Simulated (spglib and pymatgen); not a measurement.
Simulated powder pattern, Fe Kα, λ = 1.93735 Å (kinematic, ideal powder, no thermal factors, no anomalous dispersion; the 14 strongest lines at most, above 1 %, up to 2θ = 90°):

```json
[
 {"2θ (°)": "32.91", "I/Imax (%)": "54"},
 {"2θ (°)": "44.72", "I/Imax (%)": "32"},
 {"2θ (°)": "45.99", "I/Imax (%)": "34"},
 {"2θ (°)": "49.99", "I/Imax (%)": "100"},
 {"2θ (°)": "64.50", "I/Imax (%)": "27"},
 {"2θ (°)": "66.08", "I/Imax (%)": "10.0"},
 {"2θ (°)": "74.33", "I/Imax (%)": "13"},
 {"2θ (°)": "81.89", "I/Imax (%)": "23"},
 {"2θ (°)": "82.80", "I/Imax (%)": "13"},
 {"2θ (°)": "86.32", "I/Imax (%)": "24"}
]
```

Q: Pick the candidate that matches the pattern.
A) TbNi2B2C, I4/mmm (No. 139), a = b = 3.5665 Å, c = 10.2979 Å, α = β = γ = 90.00°
B) NdNi2B2C, I4/mmm (No. 139), a = b = 3.6811 Å, c = 9.9721 Å, α = β = γ = 90.00°
C) CeCo2B2C, I4/mmm (No. 139), a = b = 3.6135 Å, c = 9.9617 Å, α = β = γ = 90.00°
D) CeNi2B2C, I4/mmm (No. 139), a = b = 3.6306 Å, c = 10.1860 Å, α = β = γ = 90.00°

A: D, CeNi2B2C, I4/mmm (No. 139), a = b = 3.6306 Å, c = 10.1860 Å, α = β = γ = 90.00°

Other candidates: TbNi2B2C, DFT-relaxed, Materials Project mp-6092; CeCo2B2C, DFT-relaxed, Materials Project mp-1025095; NdNi2B2C, DFT-relaxed, Materials Project mp-6102.

Coordinates from mp-10860 of the Materials Project (computed, not measured). (spglib and pymatgen; tolerance 0.01 Å.)
